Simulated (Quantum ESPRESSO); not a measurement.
Field gradients of SiO2 from PBE PAW (JTH datasets; density from pw.x of a modified build of Quantum ESPRESSO, gradients reconstructed from it by a script). The input of pw.x:

```
&CONTROL
  calculation = 'scf'
  prefix = 'x'
  pseudo_dir = './pseudo'
  outdir = './out'
  tprnfor = .true.
/
&SYSTEM
  ibrav = 0
  nat = 12
  ntyp = 2
  ecutwfc = 45
  ecutrho = 180
  occupations = 'fixed'
  nbnd = 36
/
&ELECTRONS
  conv_thr = 1e-11
/
ATOMIC_SPECIES
Si 28.085 Si.GGA_PBE-JTH.UPF
O 15.999 O.GGA_PBE-JTH.UPF
CELL_PARAMETERS angstrom
   -4.939325000000     4.258190000000     2.550725000000
    4.939325000000    -4.258190000000     2.550725000000
    4.939325000000     4.258190000000    -2.550725000000
ATOMIC_POSITIONS crystal
Si     0.850940000000     0.593360000000     0.443600000000
Si     0.149760000000     0.407340000000     0.556400000000
Si     0.850940000000     0.907340000000     0.757580000000
Si     0.149760000000     0.093360000000     0.242420000000
O      0.921770000000     0.770010000000     0.273800000000
O      0.496210000000     0.647970000000     0.726200000000
O      0.921770000000     0.147970000000     0.651760000000
O      0.496210000000     0.270010000000     0.348240000000
O      0.062310000000     0.062310000000     0.000000000000
O      0.062310000000     0.562310000000     0.500000000000
O      0.122490000000     0.274450000000     0.348040000000
O      0.926410000000     0.774450000000     0.651960000000
K_POINTS automatic
5 5 5 0 0 0
```
The geometry is a computed Materials Project entry, not a measured one. It is SiO2 in Ima2; whether this form has been observed was not checked. Stability against distortions was not tested. Forces on the atoms reach 0.20 eV/Å at this level.

Vzz is the sum of three terms, each taken along its main axis: the smooth valence density, the ions (nucleus and frozen core) with the augmentation charges of all other spheres, and the all-electron minus smooth density in the atom's own sphere. The split hangs on the datasets.  Cores are frozen. Against all-electron runs on small test molecules, this scheme's |Vzz| missed by −6 % on Si, −2 to +6 % on O.

| site | smooth valence density | ions and other spheres | own sphere | Vzz (a.u.) |
|---|---|---|---|---|
| Si (atoms 1, 2, 3, 4) | 0.118 | -0.110 | [?] | [?] |
| O1 (atoms 5, 6, 7, 8) | -0.450 | 0.691 | [?] | [?] |
| O2 (atoms 9, 10) | -0.586 | 0.849 | [?] | [?] |
| O3 (atoms 11, 12) | -0.440 | 0.683 | [?] | [?] |

Question: What belongs in the gaps?

Answer: 
- Si (atoms 1, 2, 3, 4), own sphere: 0.060
- Si (atoms 1, 2, 3, 4), Vzz (a.u.): 0.068
- O1 (atoms 5, 6, 7, 8), own sphere: 0.682
- O1 (atoms 5, 6, 7, 8), Vzz (a.u.): 0.923
- O2 (atoms 9, 10), own sphere: 0.727
- O2 (atoms 9, 10), Vzz (a.u.): 0.991
- O3 (atoms 11, 12), own sphere: 0.686
- O3 (atoms 11, 12), Vzz (a.u.): 0.929
